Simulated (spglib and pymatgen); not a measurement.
Space group C2/m (No. 12); a = 9.954 Å, b = 4.101 Å, c = 8.084 Å, α = γ = 90.00°, β = 98.94°

```json
[
 {"atom": "Pr", "site": "4i", "symmetry": "m", "x": "0.3769", "y": "0.0000", "z": "0.1204"},
 {"atom": "Pr", "site": "2c", "symmetry": "2/m", "x": "0.5000", "y": "0.5000", "z": "0.5000"},
 {"atom": "Ga", "site": "4i", "symmetry": "m", "x": "0.1775", "y": "0.5000", "z": "0.2850"},
 {"atom": "Ni", "site": "4i", "symmetry": "m", "x": "0.0847", "y": "0.0000", "z": "0.1376"},
 {"atom": "Ni", "site": "4i", "symmetry": "m", "x": "0.2612", "y": "0.0000", "z": "0.4139"}
]
```

Q: What layers does a cut along (100) meet, and what is the surface unit cell?

A: Surface mesh 4.101 Å × 8.084 Å, angle 90.0°, area 33.15 Å². The stacking repeats (up to a lateral shift) every 4.916 Å. Layers (atoms within 0.1 Å grouped), per mesh:

```
layer  height (Å)  atoms  gap to next (Å)
-----  ----------  -----  ---------------
1            0.00     Pr             0.83
2            0.83     Ni             0.38
3            1.21     Pr             0.54
4            1.75     Ga             0.60
5            2.35     Ni             0.22
6            2.57     Ni             0.60
7            3.17     Ga             0.54
8            3.71     Pr             0.38
9            4.08     Ni             0.83
```

Structure: Materials Project mp-1205884, relaxed with DFT. (spglib and pymatgen; tolerance 0.01 Å.)
